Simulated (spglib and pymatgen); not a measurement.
```
CELL_PARAMETERS angstrom
      3.98983     2.30353     7.00065
     -3.98983     2.30353     7.00065
      0.00000    -4.60706     7.00065
ATOMIC_POSITIONS crystal
  Eu 0.50000 0.50000 0.50000
  Eu 0.00000 0.00000 0.00000
  Ge 0.34991 0.16811 0.57390
  Ge 0.65009 0.83189 0.42610
  Ge 0.57390 0.34991 0.16811
  Ge 0.42610 0.65009 0.83189
  Ge 0.16811 0.57390 0.34991
  Ge 0.83189 0.42610 0.65009
  Ge 0.92610 0.33189 0.15009
  Ge 0.07390 0.66811 0.84991
  Ge 0.33189 0.15009 0.92610
  Ge 0.66811 0.84991 0.07390
  Ge 0.15009 0.92610 0.33189
  Ge 0.84991 0.07390 0.66811
  Ge 0.25000 0.25000 0.25000
  Ge 0.75000 0.75000 0.75000
  Ir 0.93296 0.56704 0.25000
  Ir 0.06704 0.43296 0.75000
  Ir 0.25000 0.93296 0.56704
  Ir 0.75000 0.06704 0.43296
  Ir 0.56704 0.25000 0.93296
  Ir 0.43296 0.75000 0.06704
```

Q: Give the reciprocal lattice vectors (with 2π) and the volume of the Brillouin zone.

A: rows in 1/Å:
```
 0.7874   0.4546   0.2992
-0.7874   0.4546   0.2992
 0.0000  -0.9092   0.2992
```

Zone volume 0.6425 Å⁻³.

Q: Reduce the Γ-centred 6×6×6 Monkhorst–Pack mesh by symmetry and time reversal: how many points are left?

A: 32 of 216.

Q: Which high-symmetry points and path would a band plot use?

A: Several could match; the one computed here: the path of Hinuma et al. (seekpath, lattice type hR1): Γ–T, T–H_2, H_0–L, L–Γ, Γ–S_0, S_2–F, F–Γ.

```
point      k1       k2      k3
-----  ------  -------  ------
Γ      0.0000   0.0000  0.0000
T      0.5000   0.5000  0.5000
H_2    0.7612   0.2388  0.5000
H_0    0.5000  -0.2388  0.2388
L      0.5000   0.0000  0.0000
S_0    0.3694  -0.3694  0.0000
S_2    0.6306   0.0000  0.3694
F      0.5000   0.0000  0.5000
```

Structure: Materials Project mp-1191379, relaxed with DFT. (spglib and pymatgen; tolerance 0.01 Å.)
